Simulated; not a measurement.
Spin states of bis(trimethylsilyl) telluride, started from a rough parent molecule geometry. Each multiplicity (1, 3) was relaxed separately from this start (or a copy with other small noise):

```xyz
27

C     -1.7852     1.2519     0.6792
Si    -1.9423    -0.4266    -0.1032
C     -3.3241    -0.4023    -1.4141
C     -2.4084    -1.6814     1.2580
Te     0.0821    -1.2639    -1.3299
Si     1.9661     0.0212    -0.3048
C      3.4212    -0.2266    -1.5319
C      2.4828    -0.7161     1.3465
C      1.6570     1.9097    -0.1205
H     -2.7455     1.6412     1.0173
H     -1.1354     1.2832     1.5506
H     -1.3765     2.0033    -0.0110
H     -3.4532    -1.3518    -1.8960
H     -3.1142     0.3138    -2.2275
H     -4.3254    -0.1174    -0.9724
H     -1.6890    -1.7579     2.0686
H     -3.4097    -1.3999     1.7076
H     -2.5467    -2.6715     0.8424
H      3.1685     0.1758    -2.5294
H      3.6389    -1.2667    -1.6710
H      4.3096     0.3069    -1.1848
H      2.7147    -1.7183     1.3048
H      3.2771    -0.1517     1.7598
H      1.6294    -0.5880     2.0833
H      1.1600     2.3097    -1.0166
H      2.6256     2.4122    -0.0757
H      1.1227     2.1113     0.7707
```

Charge 0. Energies are electronic, without zero-point terms. Runs at multiplicity 5 are not shown (unconverged, doubtful or too high), so this orders the listed states alone. The multiplicity alone is fixed; the spatial state is the one that the search reached.

Results with PBE0/def2-SVP with def2 ECPs (unrestricted):

| state | ΔE (kcal/mol) | <S²> | point group | bonding | Hessian |
|---|---|---|---|---|---|
| singlet | 0.0 | 0.00 | C2 | same bonds | minimum |
| triplet | 68.0 | 2.00 | C1 | complex of C3H9SiTe + C3H9Si (closest contact H···H 2.9 Å) | very flat minimum (lowest mode 12 cm⁻¹; its symmetry is not resolved) |

- singlet: Bond lengths (Å): C1–Si2 1.884, C1–H10 1.103, C1–H11 1.101, C1–H12 1.100, Si2–C3 1.883, Si2–C4 1.883, Si2–Te5 2.528, C3–H13 1.101 (the first ones only); angles (°): Si2–C1–H10 109.6, Si2–C1–H11 111.9, Si2–C1–H12 111.0, H10–C1–H11 107.7, H10–C1–H12 108.3, H11–C1–H12 108.2, C1–Si2–C3 109.8, C1–Si2–C4 110.1 (the first ones only).
- triplet: Bond lengths (Å): C1–Si2 1.882, C1–H10 1.103, C1–H11 1.102, C1–H12 1.100, Si2–C3 1.881, Si2–C4 1.880, Si2–Te5 2.531, C3–H13 1.101 (the first ones only); angles (°): Si2–C1–H10 109.1, Si2–C1–H11 110.7, Si2–C1–H12 111.9, H10–C1–H11 108.2, H10–C1–H12 108.1, H11–C1–H12 108.8, C1–Si2–C3 110.9, C1–Si2–C4 110.7 (the first ones only); closest contact between the pieces: H16···H24 2.89.

Spin–orbit coupling is left out, which matters for heavy atoms.
triplet: Which piece holds the spin is not read from the run.
triplet: Distances between the pieces and their soft modes are only loosely converged.
